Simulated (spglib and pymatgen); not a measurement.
Simulated powder pattern, Fe Kα, λ = 1.93735 Å (kinematic, ideal powder, no thermal factors, no anomalous dispersion; the 14 strongest lines at most, above 1 %, up to 2θ = 90°):

| 2θ (°) | I/Imax (%) |
|---|---|
| 19.83 | 33 |
| 24.16 | 39 |
| 26.29 | 23 |
| 34.56 | 19 |
| 35.94 | 100 |
| 36.27 | 15 |
| 40.16 | 9.2 |
| 50.97 | 49 |
| 52.51 | 13 |
| 62.83 | 19 |
| 64.39 | 9.7 |
| 65.04 | 17 |
| 76.21 | 16 |
| 86.04 | 9.3 |

### Question
Pick the candidate that matches the pattern.
A) K3SbO4, P2/c (No. 13), a = 6.5598 Å, b = 7.3582 Å, c = 5.6683 Å, α = γ = 90.00°, β = 108.49°
B) K2SbF5, Cmcm (No. 63), a = 6.2240 Å, b = 13.1385 Å, c = 6.5225 Å, α = β = γ = 90.00°
C) KSbF6, P4₂/mcm (No. 132), a = b = 5.1885 Å, c = 9.7064 Å, α = β = γ = 90.00°
D) K3SbS4, I-43m (No. 217), a = b = c = 7.7559 Å, α = β = γ = 90.00°

### Answer
B, K2SbF5, Cmcm (No. 63), a = 6.2240 Å, b = 13.1385 Å, c = 6.5225 Å, α = β = γ = 90.00°

Other candidates: K3SbO4, DFT-relaxed, Materials Project mp-10543; KSbF6, DFT-relaxed, Materials Project mp-556888; K3SbS4, DFT-relaxed, Materials Project mp-9911.

Structure: Materials Project mp-3379, relaxed with DFT. Worked out with spglib and pymatgen to 0.01 Å.
